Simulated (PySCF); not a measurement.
Gas-phase reaction: Zn + NH3 → ZnH2 + NH

Method: PySCF energies plus ideal-gas RRHO corrections (1 bar). † marks an energy on the PBE0/def2-TZVP geometry and frequencies. MP2 freezes the core. Open shells (unrestricted): NH (multiplicity 3); the rest are closed-shell singlets. Zn: all electrons, no relativistic terms. ZnH2: computed as isolated molecules; such fragments, hydroxides, amides, oligomers or adducts are transient or little studied in the gas. MP2 isn't extrapolated to the basis-set limit; its ΔH°(298 K) is 387.4 kJ in def2-SVP and 419.9 kJ in def2-TZVPP. The harmonic model lacks anharmonicity and excited electronic states, which grow with temperature; levels with a mode under 35 cm⁻¹ are left out.

ΔH° and ΔS° at 298 K: M06-2X/def2-TZVP† 430 kJ, 29 J/K; MP2/def2-TZVPP† 420 kJ, 29 J/K; PBE0/def2-SVP† 395 kJ, 29 J/K; r2SCAN/def2-TZVP† 384 kJ, 29 J/K; ωB97M-V/def2-TZVP† 408 kJ, 29 J/K.

Question: With the heat capacities included, give log10 K (1 bar) at 800, 1200, 1400, 1800, 2500 K from M06-2X/def2-TZVP†, MP2/def2-TZVPP†, PBE0/def2-SVP†, r2SCAN/def2-TZVP†, ωB97M-V/def2-TZVP†.

Answer: 
```csv
T (K),M06-2X/def2-TZVP†,MP2/def2-TZVPP†,PBE0/def2-SVP†,r2SCAN/def2-TZVP†,ωB97M-V/def2-TZVP†
800,-26.4,-25.7,-24.1,-23.4,-24.9
1200,-16.9,-16.4,-15.3,-14.9,-15.9
1400,-14.1,-13.7,-12.8,-12.4,-13.3
1800,-10.5,-10.2,-9.4,-9.1,-9.8
2500,-6.9,-6.6,-6.1,-5.9,-6.4
```
